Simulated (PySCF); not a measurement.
(Z)-pent-2-enenitrile (C₅H₇N), SMILES C(=C/CC)/C#N.

Geometry: B3LYP-D3(BJ)/def2-SVP. The values are those of a single conformer.

All values below come from PBE/def2-TZVP in PySCF.

Computed frontier levels, gap, dipole moment and polarisability:
- highest occupied level: -6.82 eV
- lowest empty level: -2.37 eV
- orbital gap: 4.45 eV
- dipole moment: 4.20 D
- quadrupole, principal values (traceless, Buckingham form, about the centre of nuclear charge): -10.94, 1.84, 9.10 D·Å
- mean static polarisability: 67.3 bohr³ (9.97 Å³)
- polarisability, principal values: 47.7, 62.8, 91.3 bohr³
